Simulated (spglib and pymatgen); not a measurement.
```cif
data_Cl20Cs8O4Rh4
_chemical_formula_sum 'Cs8 Rh4 Cl20 O4'
_space_group_name_H-M_alt 'Cmcm'
_space_group_IT_number 63
_space_group_name_Hall '-C 2c 2'
_cell_length_a 7.41135
_cell_length_b 17.54955
_cell_length_c 8.45528
_cell_angle_alpha 90.000
_cell_angle_beta 90.000
_cell_angle_gamma 90.000
loop_
_atom_site_label
_atom_site_type_symbol
_atom_site_symmetry_multiplicity
_atom_site_Wyckoff_symbol
_atom_site_fract_x
_atom_site_fract_y
_atom_site_fract_z
_atom_site_occupancy
Cs1 Cs 4 c 0.00000 0.46979 0.25000 1
Cs2 Cs 4 c 0.00000 0.24292 0.75000 1
Rh1 Rh 4 c 0.00000 0.10812 0.25000 1
Cl1 Cl 4 c 0.00000 0.24609 0.25000 1
Cl2 Cl 16 h 0.22632 0.11247 0.04996 1
O1 O 4 c 0.00000 0.00584 0.25000 1
```

Q: List the strongest reflections for Co Kα radiation (λ = 1.79026 Å).

A: Simulated powder pattern, Co Kα, λ = 1.79026 Å (kinematic, ideal powder, no thermal factors, no anomalous dispersion; the 30 strongest lines at most, above 1 %, up to 2θ = 90°):

```
2θ (°)  d (Å)  I/Imax (%)       hkl
------  -----  ----------  --------
16.91   6.089          18     (021)
22.48   4.592          29     (130)
24.45   4.228          36     (002)
25.63   4.035         100     (131)
27.96   3.706          22     (200)
32.78   3.172         8.6     (150)
33.45   3.110          17     (132)
34.20   3.044          29     (042)
35.64   2.925         7.5     (060)
36.87   2.831          27     (240)
37.47   2.787          76     (202)
37.79   2.764          19     (061)
43.76   2.402          21     (133)
47.66   2.216          10     (261)
48.07   2.198          16     (331)
48.16   2.194         8.6     (080)
48.64   2.173         6.0     (223)
50.11   2.114          12     (004)
52.68   2.018         8.2     (262)
53.06   2.004         6.9     (332)
57.78   1.853          11     (400)
58.35   1.836          11     (204)
60.38   1.780          14     (263)
60.73   1.771          12     (333)
62.57   1.724          13     (282)
63.67   1.697         6.1     (402)
68.68   1.587         7.2     (135)
68.88   1.583         6.0     (442)
71.41   1.534         7.8  (1 11 1)
79.95   1.393         6.1     (404)
```

Coordinates from mp-1105996 of the Materials Project (computed, not measured). By spglib and pymatgen, symprec 0.01 Å.
